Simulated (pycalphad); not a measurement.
An equivalent pycalphad script:

```python
from pycalphad import Database, equilibrium, calculate, variables as v
import numpy as np
db = Database('COST507.tdb')
comps = ['TI', 'AL', 'VA']
phases = ['AL11TI5', 'AL2TI', 'AL3M_D022', 'ALM_D019', 'ALTI', 'BCC_A2', 'FCC_A1', 'HCP_A3', 'LIQUID']
eq = equilibrium(db, comps, phases, {v.X('AL'): 0.2495, v.T: np.arange(2600, 499, -50), v.P: 101325, v.N: 1}, output=['HM', 'SM'])
```

Source of the numbers: pycalphad with the COST 507 light-alloy database (1999); pressure 1 atm. These are 1990s assessments: newer ones move some temperatures and phases. Phase fractions are per mole of atoms. Diffusion is slow at the low end, where real alloys seldom reach equilibrium.

Results at three of the temperatures:

```
T = 1700.00 K, P = 101325 Pa, N = 1 mol of atoms
G = -115919 J/mol, H = 24919 J/mol, S = 82.85 J/(mol K)  (SER reference)
chemical potentials (J/mol): Ti -105348, Al -147716
phase             fraction      x(Ti)      x(Al)
BCC_A2              1.0000     0.7505     0.2495
```

```
T = 1550.00 K, P = 101325 Pa, N = 1 mol of atoms
G = -103718 J/mol, H = 19977 J/mol, S = 79.80 J/(mol K)  (SER reference)
chemical potentials (J/mol): Ti -92690, Al -136891
phase             fraction      x(Ti)      x(Al)
BCC_A2              1.0000     0.7505     0.2495
```

```
T = 1200.00 K, P = 101325 Pa, N = 1 mol of atoms
G = -78303 J/mol, H = 936 J/mol, S = 66.03 J/(mol K)  (SER reference)
chemical potentials (J/mol): Ti -63424, Al -123059
phase             fraction      x(Ti)      x(Al)
ALM_D019            1.0000     0.7505     0.2495
```

Changes of the phase set, refined by bisection:

```tsv
T (K)	phases above	phases below
1984.5	liquid	bcc + liquid
1982.6	bcc + liquid	bcc
1468.5	bcc	bcc + hcp
1446.5	bcc + hcp	hcp
1409.3	hcp	ALM_D019 + hcp
1347.9	ALM_D019 + hcp	ALM_D019
```

Database names, with the compositions (at.%) that they take in these runs: ALM_D019: Ti 74 Al 25. BCC_A2 is bcc.
